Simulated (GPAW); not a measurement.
# Polarising C/Ni(100) with a field along the normal

The dipole of the cell at several fields, atoms fixed. What does the strongest field give, and what length does the slope stand for?

**Method.** GPAW 26.7.0, plane waves (500 eV), PAW setups, PBE, 13×13 mesh, a dipole layer in the vacuum; geometry relaxed without an applied field with GPAW. The cell's area is 6.20 Å², and e/ε0 = 180.95 V Å.

The runs, one held back:

```
field (V/Å)  dipole (e Å)
       −0.2       −0.0665
       −0.1       −0.0372
      −0.05       −0.0226
       0.05        0.0067
        0.1        0.0213
        0.2        0.0507
        0.3             ?
```

To predict: What is the dipole at 0.3 V/Å?

Worked answer. A line through the 6 points has the slope α = 0.293 e Å per V/Å and the intercept p₀ = −0.0079 e Å (r.m.s. residual 3.5e−05). At 0.3 V/Å it gives p = −0.0079 + 0.293 × 0.3 = 0.0799 e Å; the run gives 0.0801 e Å, so the response stays linear to 0.2 % of the induced part. Dividing by ε0 and the area: α/(ε0 A) = 0.293 × 180.95 / 6.20 = 8.56 Å, against 5.93 Å between the outer nuclei.

**Limits.** This is the electronic response alone; ions that move would add to it in polar layers. Spin-polarised runs started from parallel moments; another order may lie lower.

Measured cost of this study's runs, whether or not they are used above (GPAW, PBE, spin-polarised, Ni4C, 5 atoms, k-mesh 13×13, cutoff 500 eV), all on 1 thread of Intel Xeon 6975P-C (Granite Rapids), shared host:

| run | runs | wall time |
| --- | --- | --- |
| relaxation | 1 | 1.6 h |
| whole script | 8 | 5.3 to 48 min each |

[Logs are printed without paths, hosts, clocks, repeated set-up lines and the standing remarks that a program may print on its own settings, such as how far it seeks lower states.]
